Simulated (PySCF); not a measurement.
Gas-phase reaction: SiH4 + 2 SiH2F = 3 SiH2 + 2 HF

Computed with PySCF and rigid-rotor harmonic-oscillator thermochemistry at 1 bar. † marks an energy on the PBE0/def2-TZVP geometry and frequencies; other levels use their own. 6-31G* has spherical d functions here. Open shells (unrestricted): SiH2F (multiplicity 2); the rest are closed-shell singlets. B3LYP is the form with VWN-RPA correlation. SiH2F: computed as isolated molecules; such fragments, hydroxides, amides, oligomers or adducts are transient or little studied in the gas.

```csv
level,"ΔH°(298 K), kJ"
B3LYP/6-31G*,(withheld)
M06-2X/def2-TZVP†,(withheld)
PBE0/def2-SVP†,625
PBE0/def2-TZVP,640
r2SCAN/def2-TZVP†,697
```

Complete the blanks.


- B3LYP/6-31G*, ΔH°(298 K), kJ: 654
- M06-2X/def2-TZVP†, ΔH°(298 K), kJ: 621
